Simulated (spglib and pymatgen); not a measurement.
# Tl₃CO₃F in P2₁/m

```cif
data_C2F2O6Tl6
_chemical_formula_sum 'Tl6 C2 O6 F2'
_space_group_name_H-M_alt 'P21/m'
_space_group_IT_number 11
_space_group_name_Hall '-P 2yb'
_cell_length_a 7.62867
_cell_length_b 6.24973
_cell_length_c 7.64527
_cell_angle_alpha 90.000
_cell_angle_beta 119.892
_cell_angle_gamma 90.000
loop_
_space_group_symop_operation_xyz
  'x, y, z'
  '-x, -y, -z'
  '-x, y+1/2, -z'
  'x, -y+1/2, z'
loop_
_atom_site_label
_atom_site_type_symbol
_atom_site_symmetry_multiplicity
_atom_site_Wyckoff_symbol
_atom_site_fract_x
_atom_site_fract_y
_atom_site_fract_z
_atom_site_occupancy
Tl1 Tl 2 e 0.33432 0.25000 0.58307 1
Tl2 Tl 2 e 0.08454 0.75000 0.24928 1
Tl3 Tl 2 e 0.74664 0.25000 0.16641 1
C1 C 2 e 0.32878 0.25000 0.16690 1
O1 O 2 e 0.69372 0.75000 0.01383 1
O2 O 2 e 0.17029 0.25000 0.18986 1
O3 O 2 e 0.50969 0.25000 0.32484 1
F1 F 2 c 0.00000 0.00000 0.50000 1
```

Problem. Do the factor-group analysis of the Γ-point phonons.

Solution. Point group 2/m, 16 atoms in the primitive cell, 48 modes. Γ = 14Ag + 7Bg + 10Au + 17Bu. Acoustic: Au + 2Bu. IR active: 9Au + 15Bu. Raman active: 14Ag + 7Bg. Silent: none. (Labels as in phonopy's character tables, standard setting.)

Structure: Materials Project mp-555013, relaxed with DFT. Analysis: spglib and pymatgen, 0.01 Å.
